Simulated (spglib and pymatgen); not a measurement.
Film: Ta4GaSe8, F-43m (No. 216), a = b = c = 10.4494 Å, α = β = γ = 90.00°.

Substrate: MgO, Fm-3m (No. 225), a = b = c = 4.1940 Å, α = β = γ = 90.00°; face (001).

Problem. How well do low-index faces of Ta4GaSe8 match MgO (001)? Give a small common cell within about 3 % in length and 1 % in angle.

Solution. Several could match; the one computed here: lattice matching after Zur and McGill, cells up to 250 Å², about 3 % in length and 1 % in angle, strain as put on the film; geometry alone, chemistry at the interface ignored.

```
film face  film meshes  substrate meshes  area (Å²)  side 1 (Å)  side 2 (Å)  angle (°)  strain 1 (%)  strain 2 (%)
---------  -----------  ----------------  ---------  ----------  ----------  ---------  ------------  ------------
(001)                2                13      114.3       10.69       10.69       90.0          +2.3          +2.3
(110)             none                 –          –           –           –          –             –             –
(111)                5                27      237.5       12.58       19.89       71.6          -1.7          +1.8
(211)             none                 –          –           –           –          –             –             –
```

MgO: Structure: Materials Project mp-1265, relaxed with DFT.

The structure is the DFT-relaxed one (GGA, GGA+U or r2SCAN) of Materials Project entry mp-3663. By spglib and pymatgen, symprec 0.01 Å.
